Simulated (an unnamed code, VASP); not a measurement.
# Si2Mo in two plane-wave programs, part 2 of 2

One calculation is typed for both programs; each brings its own data sets and cutoff. How far apart do they land? The cell is taken from a series of VASP runs on this material, whose earlier steps may have relaxed, scaled or displaced it; both programs get it as it stands.

VASP 6.6.1 and the unnamed code.

So far: Starting point; VASP: band structure, PBE with D3(BJ); the unnamed code: band structure, PBE with D3(BJ); Comparison; Other set-ups.

### Step 6. VASP: band structure, PBE with D3(BJ), spin-orbit coupling

Level of this step: PBE with D3(BJ), spin-orbit coupling; plane waves and PAW (Si, Mo_sv) (VASP).

With cell and atoms fixed, the geometry can't cause a difference; cores, projectors, grids and the points listed under the comparison can.

Input file INCAR:

```
SYSTEM = Si2Mo
PREC = Accurate
ENCUT = 400
EDIFF = 1E-06
NELM = 100
ISMEAR = 0
SIGMA = 0.05
LREAL = .FALSE.
ALGO = Normal
GGA = PE
IVDW = 12
LNONCOLLINEAR = .TRUE.
MAGMOM = 0 0 0 0 0 0 0 0 0
NBANDS = 34
GGA_COMPAT = .FALSE.
LASPH = .TRUE.
LSORBIT = .TRUE.
LMAXMIX = 4
LORBIT = 11
LWAVE = .FALSE.
LCHARG = .FALSE.
KPAR = 2
```

Input file POSCAR:

```
Si2Mo
1.0
   -1.5890689334      1.5890689334      3.8950969645
    1.5890689334     -1.5890689334      3.8950969645
    1.5890689334      1.5890689334     -3.8950969645
Si Mo
2 1
Direct
    0.3347889275      0.3347889275      0.0000000000
    0.6652110725      0.6652110725      0.0000000000
    0.0000000000      0.0000000000      0.0000000000
```

Input file KPOINTS:

```
Automatic mesh
0
Gamma
8 8 8
0 0 0
```

Input file KPOINTS_OPT:

```
Line mode
16
Line-mode
Reciprocal
  0.00000000   0.00000000   0.00000000 GAMMA
 -0.50000000   0.50000000   0.00000000 X

 -0.50000000   0.50000000   0.00000000 X
 -0.50000000   0.50000000  -0.08321832 Y

 -0.50000000   0.50000000  -0.08321832 Y
 -0.29160916   0.29160916  -0.29160916 S

 -0.29160916   0.29160916  -0.29160916 S
  0.00000000   0.00000000   0.00000000 GAMMA

  0.00000000   0.00000000   0.00000000 GAMMA
  0.50000000   0.50000000  -0.50000000 Z

  0.50000000   0.50000000  -0.50000000 Z
  0.29160916   0.70839084  -0.70839084 S1

  0.29160916   0.70839084  -0.70839084 S1
  0.00000000   0.50000000  -0.50000000 N

  0.00000000   0.50000000  -0.50000000 N
 -0.25000000   0.75000000  -0.25000000 P

 -0.25000000   0.75000000  -0.25000000 P
  0.08321832   0.91678168  -0.50000000 Y1

  0.08321832   0.91678168  -0.50000000 Y1
  0.50000000   0.50000000  -0.50000000 Z

 -0.50000000   0.50000000   0.00000000 X
 -0.25000000   0.75000000  -0.25000000 P
```

Potentials, in the order of the species: Si and Mo_sv (PBE family, release 64).

Command:

```console
> mpirun -np 2 vasp_ncl
```

Numbers of over 12 decimals in the logs are rounded to 6 here.

The log of the run:

```text
[... set-up lines as in an earlier step ...]
 entering main loop
       N       E                     dE             d eps       ncg     rms          rms(c)
DAV:   1     0.133244784286E+03    0.13324E+03   -0.98955E+03  4164   0.102E+03
DAV:   2    -0.196410188674E+02   -0.15289E+03   -0.14672E+03  4674   0.307E+02
DAV:   3    -0.241580104074E+02   -0.45170E+01   -0.44292E+01  5050   0.481E+01
DAV:   4    -0.242054815137E+02   -0.47471E-01   -0.47338E-01  4722   0.496E+00
[...]
DAV:  11    -0.233259665636E+02   -0.24500E-05   -0.12124E-04  5008   0.101E-01    0.370E-02
DAV:  12    -0.233259606122E+02    0.59514E-05   -0.37545E-05  4392   0.517E-02    0.121E-02
DAV:  13    -0.233259603140E+02    0.29826E-06   -0.29530E-06  3968   0.149E-02
   1 F= -.25095778E+02 E0= -.25095602E+02  d E =-.351097E-03  mag=    -0.0000     0.0000     0.0000
 Start KPOINTS_OPT (optional k-point list driver)
k-point batch [1-59\176]
       N       E                     dE             ncg
DAV:   1     0.173633775749E+04   -0.34350E+05     4340
DAV:   2    -0.700302793804E+04   -0.87394E+04     4700
DAV:   3    -0.726526568504E+04   -0.26224E+03     5010
DAV:   4    -0.726790277346E+04   -0.26371E+01     4594
DAV:   5    -0.726792791905E+04   -0.25146E-01     4868
DAV:   6    -0.726792824716E+04   -0.32811E-03     4720
DAV:   7    -0.726792825127E+04   -0.41117E-05     4390
DAV:   8    -0.726792825140E+04   -0.12739E-06     3260
[...]
k-point batch [119-176\176]
       N       E                     dE             ncg
DAV:   1     0.216693831958E+04   -0.42770E+05     4296
DAV:   2    -0.614980082012E+04   -0.83167E+04     4662
DAV:   3    -0.639641395465E+04   -0.24661E+03     4770
DAV:   4    -0.639892142092E+04   -0.25075E+01     4454
DAV:   5    -0.639894461585E+04   -0.23195E-01     4446
DAV:   6    -0.639894500958E+04   -0.39373E-03     4578
DAV:   7    -0.639894501842E+04   -0.88366E-05     4036
DAV:   8    -0.639894501872E+04   -0.30502E-06     3060
```

OUTCAR, selected parts (step 6):

```text
 Edisp (eV)   -1.76982

  Total       0.00156     0.00156     0.00369     0.00000    -0.00000     0.00000
  in kB       0.06345     0.06345     0.15035     0.00000    -0.00000     0.00000
  external pressure =        0.09 kB  Pullay stress =        0.00 kB

 POSITION                                       TOTAL-FORCE (eV/Angst)
 -----------------------------------------------------------------------------------
      0.00000      0.00000      2.60807         0.000000      0.000000     -0.011914
      0.00000      0.00000      5.18212        -0.000000     -0.000000      0.011914
      0.00000      0.00000      0.00000        -0.000000     -0.000000      0.000000
 -----------------------------------------------------------------------------------
    total drift:                                0.000000     -0.000000      0.000000

  FREE ENERGIE OF THE ION-ELECTRON SYSTEM (eV)
  ---------------------------------------------------
  free  energy   TOTEN  =       -25.0957778405 eV

  energy  without entropy=      -25.0954267437  energy(sigma->0) =      -25.09560229

 magnetization (x)
# of ion       s       p       d       tot
------------------------------------------
    1        0.000   0.000   0.000   0.000
    2        0.000  -0.000   0.000  -0.000
    3        0.000   0.000   0.000   0.000
--------------------------------------------------
tot          0.000  -0.000   0.000  -0.000

 magnetization (y)
# of ion       s       p       d       tot
------------------------------------------
    1        0.000   0.000   0.000   0.000
    2        0.000  -0.000   0.000  -0.000
    3        0.000   0.000  -0.000  -0.000
--------------------------------------------------
tot          0.000   0.000  -0.000  -0.000

 magnetization (z)
# of ion       s       p       d       tot
------------------------------------------
    1        0.000   0.000   0.000   0.000
    2        0.000   0.000   0.000   0.000
    3        0.000   0.000  -0.000  -0.000
--------------------------------------------------
tot          0.000   0.000  -0.000  -0.000

[... 1 part as in an earlier step ...]

[... 2 further parts left out ...]
[key lines of the parts left out:]
E-fermi :  12.5728
```

The run ends at a pressure of 0.01 GPa, with forces up to 0.012 eV/Å.

### Step 7. The unnamed code: band structure, PBE with D3(BJ), spin-orbit coupling

The same cell, functional, mesh and smearing now go to the unnamed code, which takes its cutoff from its data sets.

The cell is taken from a series of VASP runs on this material, whose earlier steps may have relaxed, scaled or displaced it; both programs get it as it stands.

Input file input.yaml:

```yaml
crystal:
  lattice:
    - [-1.5890689334, 1.5890689334, 3.8950969645]
    - [1.5890689334, -1.5890689334, 3.8950969645]
    - [1.5890689334, 1.5890689334, -3.8950969645]
  atoms:
    - { symbol: Si, position: [0.3347889275, 0.3347889275, 0.0] }
    - { symbol: Si, position: [0.6652110725, 0.6652110725, 0.0] }
    - { symbol: Mo, position: [0.0, 0.0, 0.0] }
hamiltonian:
  xc: pbe
  pseudopotentials: { kind: paw_fr }
  dispersion: d3bj
magnetization:
  noncollinear: true
  spin_orbit: true
kpoints:
  mp_grid: { grid: [8, 8, 8] }
  band_path:
    path:
      - [0.0, 0.0, 0.0]
      - [-0.2, 0.2, 0.0]
      - [-0.4, 0.4, 0.0]
      - [-0.5, 0.5, -0.0111]
      - [-0.5, 0.5, -0.04438]
      - [-0.5, 0.5, -0.07767]
      - [-0.44443, 0.44443, -0.13879]
      - [-0.36107, 0.36107, -0.22215]
      - [-0.29161, 0.29161, -0.29161]
      - [-0.17497, 0.17497, -0.17497]
      - [-0.05832, 0.05832, -0.05832]
      - [0.06667, 0.06667, -0.06667]
      - [0.26667, 0.26667, -0.26667]
      - [0.46667, 0.46667, -0.46667]
      - [0.44443, 0.55557, -0.55557]
      - [0.36107, 0.63893, -0.63893]
      - [0.29161, 0.70839, -0.70839]
      - [0.17497, 0.62503, -0.62503]
      - [0.05832, 0.54168, -0.54168]
      - [-0.03333, 0.53333, -0.46667]
      - [-0.13333, 0.63333, -0.36667]
      - [-0.23333, 0.73333, -0.26667]
      - [-0.16114, 0.79448, -0.31667]
      - [-0.02785, 0.86119, -0.41667]
      - [0.08322, 0.91678, -0.5]
      - [0.24993, 0.75007, -0.5]
      - [0.41664, 0.58336, -0.5]
      - [-0.46667, 0.53333, -0.03333]
      - [-0.36667, 0.63333, -0.13333]
      - [-0.25, 0.75, -0.25]
    npoints: 1
scf:
  occupations: { method: gaussian, width: 0.05 }
  n_extra_bands: 14
output:
  forces: true
  stress: true
  eigenvalues: true
```

Command:

```console
> dft run input.yaml --threads 2 --pin off --max-ram 4608MiB --backend cpu --events-out ev --progress --plain --runs-dir out
```

The log of the run:

```text
[...]
non-collinear run that drives no moment, with spin-orbit: no starting moment large enough to seed its density (crystal.atoms[].spin), no starting occupations that ask for one, no magnetisation constraint and no magnetic field, so the semilocal B_xc is pinned to zero
Crystal: 3 atoms, lattice volume = 39.343 Å³
[...]
k-point 1: bands = [... 18 lower, 14.8648, 14.8648, 15.2485, 15.2485, 18.8121, 18.8121, 19.8039, 19.8039, ... 10 higher]
  k-point 2: bands = [... 18 lower, 13.9015, 13.9015, 14.7608, 14.7608, 19.3800, 19.3800, 19.7940, 19.7940, ... 10 higher]
  k-point 58: bands = [... 18 lower, 15.8432, 15.8432, 15.8703, 15.8703, 15.9714, 15.9714, 16.9359, 16.9359, ... 10 higher]
[key lines of the parts left out:]
SCF converged after 7 iterations
Magnetization: |M| = 0.0000 μB,  M = (+0.0000, +0.0000, +0.0000) μB
Free energy (F): -6232.036686 eV
Fermi energy:    16.373786 eV
P = ⅓ Tr σ = 0.2446 GPa (2.446 kbar)
```

Elapsed: 18 s, on 2 threads of Arm Neoverse N1, shared host; peak memory 0.47 GiB; 35 s of CPU time.

### Step 8. Side by side

What differs besides the data sets and the points named for the pairs above, as far as they apply: spin-orbit coupling enters by fully relativistic files in the unnamed code and inside the spheres in VASP. Total energies have different zeros and are not compared.

The two programs side by side:

| quantity | unnamed code | VASP | difference |
| --- | --- | --- | --- |
| pressure (GPa) | 0.24 | 0.01 | +0.24 |

At this near-relaxed geometry the largest component of a force difference is 4 meV/Å. Levels from 3 eV below to 2 eV above the Fermi level differ by 4 meV r.m.s. and 12 meV at most; each VASP level is matched to the nearest of the unnamed code, which flatters the figure a little.

### Step 9. What came out

```yaml
r_m_s_difference_of_levels_near_the_fermi_level_band_structure_pbe_with_d3_bj: 2.0 meV
r_m_s_difference_of_levels_near_the_fermi_level_band_structure_pbe_with_d3_bj_spin_orbit_coupling: 3.6 meV
```

The r.m.s. difference of levels near the Fermi level is 3.6 meV (band structure, PBE with D3(BJ), spin-orbit coupling), within the 80 meV picked in this series as the mark of a large difference. For band structure, PBE with D3(BJ), no further run moves any of the tabulated differences by more than a quarter of its size. 1 further run of this series is not shown here. How closely two codes agree says nothing of how well the functional describes the real material.

[Lines on the potential files, build, host, timing and source positions are cut from VASP's logs without a mark.]

[Logs are printed without paths, hosts, clocks, repeated set-up lines and the standing remarks that a program may print on its own settings, such as how far it seeks lower states.]

[Hosts, paths, dates, database ids (printed as entryN), source tags and the programs' standing remarks are cut or masked in the printed files.]
